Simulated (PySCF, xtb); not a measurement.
CH3Cl2NbS, SMILES [CH3][Nb](=[S])([Cl])[Cl], multiplicity 1.

Harmonic wavenumbers (cm⁻¹) from xtb 6.7.1 with GFN2-xTB at its own minimum, in rising order: 74, 92, 94, 101, 112, 138, 313, 378, 384, 487, 644, 685, 1273, 1441, 1449, 2919, 2929, 2935.

Question: What does PBE-D3(BJ)/def2-SVP (PySCF) give at its own minimum? (The exact figures need the calculation; the answer reports its results.)

Answer: 95, 123, 130, 139, 157, 171, 383, 413, 493, 531, 543, 599, 1112, 1325, 1331, 2943, 3054, 3065. Paired by order, the mean absolute difference is 73 cm⁻¹ and the zero-point energies are 23.5 and 23.7 kcal/mol.
